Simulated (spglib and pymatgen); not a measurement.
Nd(FeGe)$_{2}$: one structure

A powder of Nd(FeGe)2 is tetragonal.

Simulated powder pattern, Ag Kα, λ = 0.560885 Å (kinematic, ideal powder, no thermal factors, no anomalous dispersion; the 18 strongest lines at most, above 1 %, up to 2θ = 30°):

```tsv
2θ (°)	I/Imax (%)
11.36	27
11.79	5.3
11.95	87
12.80	100
16.09	60
16.40	9.9
16.81	47
20.09	42
21.10	15
22.83	21
23.35	35
23.71	9.0
25.57	6.2
25.84	9.7
26.26	24
26.36	5.1
28.49	9.3
28.78	19
```

Problem. Assign Miller indices and find the cell.

Solution. Centring I, a = b = 4.0078 Å, c = 10.9223 Å, α = β = γ = 90.00°. Lines: 11.36° (110), 11.79° (004), 11.95° (103), 12.80° (112), 16.09° (200), 16.40° (114), 16.81° (105), 20.09° (213), 21.10° (116), 22.83° (220), 23.35° (215), 23.71° (008), 25.57° (310), 25.84° (303), 26.26° (312), 26.36° (118), 28.49° (305), 28.78° (208). The structure behind the pattern has space group I4/mmm (No. 139); the lines alone need not fix it.

Coordinates from mp-20785 of the Materials Project (computed, not measured). (spglib and pymatgen; tolerance 0.01 Å.)
